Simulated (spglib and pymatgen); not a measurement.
Simulated powder pattern, Cu Kα1, λ = 1.54056 Å (kinematic, ideal powder, no thermal factors, no anomalous dispersion; the 14 strongest lines at most, above 1 %, up to 2θ = 90°):

```tsv
2θ (°)	I/Imax (%)
17.33	8.5
25.51	24
30.26	10
35.08	24
37.65	26
39.98	100
49.04	5.5
50.94	7.0
52.40	14
62.93	16
69.53	17
75.71	18
77.21	13
86.26	3.1
```

Question: Which structure gives this pattern?
A) Ti3In, P6₃/mmc (No. 194), a = b = 5.9029 Å, c = 4.7740 Å, α = β = 90.00°, γ = 120.00°
B) TiS2, C2/m (No. 12), a = 5.9357 Å, b = 3.4270 Å, c = 11.2459 Å, α = γ = 90.00°, β = 95.54°
C) TiAl, P4/mmm (No. 123), a = b = 2.8108 Å, c = 4.0664 Å, α = β = γ = 90.00°
D) InSb, F-43m (No. 216), a = b = c = 6.6332 Å, α = β = γ = 90.00°

Answer: A, Ti3In, P6₃/mmc (No. 194), a = b = 5.9029 Å, c = 4.7740 Å, α = β = 90.00°, γ = 120.00°

Other candidates: TiAl, DFT-relaxed, Materials Project mp-1953; InSb, DFT-relaxed, Materials Project mp-20012; TiS2, DFT-relaxed, Materials Project mp-1062030.

The structure is the DFT-relaxed one (GGA, GGA+U or r2SCAN) of Materials Project entry mp-866046. Analysis: spglib and pymatgen, 0.01 Å.
